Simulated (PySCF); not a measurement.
disilene cation (H₄Si₂), SMILES [SiH2]=[SiH2] (connectivity only; charge and spin as stated), charge +1, multiplicity 2. Geometry: PBE0-D3(BJ)/def2-TZVP. The multiplicity is an assumed one; other spin states were not compared.

All values below come from PySCF with PBE0-D3(BJ)/def2-TZVP.

Harmonic wavenumbers (cm⁻¹): 354, 369, 393, 521, 536, 599, 847, 933, 2280, 2281, 2323, 2331. Rotational constants (GHz): 76.91, 6.018, 5.581; symmetry number 4.

Question: Work out the zero-point energy and the ideal-gas rigid-rotor harmonic-oscillator thermochemistry at 298.15 K and 1 atm.

Answer: ZPE = ½ Σ hcν = ½ × 13768 cm⁻¹ = 82.35 kJ/mol. H − E(el) = 96.72 kJ/mol. Entropy in J/(mol K): translation 159.85, rotation 81.97, vibration 21.56, spin 5.76, total 269.14. G − E(el) = 16.48 kJ/mol. Cp = 71.10 J/(mol K).
